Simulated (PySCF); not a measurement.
Gas-phase reaction: H2SiNH + SiH2(NH2)2 ⇌ 3 NH + Si2H6

Energies from PySCF, thermal terms from the rigid-rotor harmonic-oscillator model, ideal gas at 1 bar. † marks an energy on the PBE0/def2-TZVP geometry and frequencies; other levels use their own. Open shells (unrestricted): NH (multiplicity 3); the rest are closed-shell singlets. No R ln 2 is added for the mirror-image form of SiH2(NH2)2. H2SiNH, SiH2(NH2)2: computed as isolated molecules; such fragments, hydroxides, amides, oligomers or adducts are transient or little studied in the gas. The harmonic model lacks anharmonicity and excited electronic states, which grow with temperature; levels with a mode under 35 cm⁻¹ are left out. Internal rotation in SiH2(NH2)2, Si2H6 is treated as a harmonic vibration of one conformer, which makes the entropy rough.

ΔH° and ΔS° at 298 K: BLYP/def2-TZVP† 1101 kJ, 282 J/K; HF/def2-TZVP† 585 kJ, 282 J/K; PBE/def2-SVP 1125 kJ, 284 J/K; PBE/def2-TZVP† 1143 kJ, 282 J/K.

Problem. With the heat capacities included, give log10 K (1 bar) at 600, 1600, 1800, 2000, 2500 K from BLYP/def2-TZVP†, HF/def2-TZVP†, PBE/def2-SVP, PBE/def2-TZVP†.

Solution. 
```
T (K)  BLYP/def2-TZVP†  HF/def2-TZVP†  PBE/def2-SVP  PBE/def2-TZVP†
-----  ---------------  -------------  ------------  --------------
600              -80.9          -36.0         -82.9           -84.5
1600             -20.8           -4.0         -21.5           -22.1
1800             -16.8           -1.8         -17.4           -18.0
2000             -13.6           -0.1         -14.2           -14.7
2500              -7.9            2.9          -8.3            -8.8
```
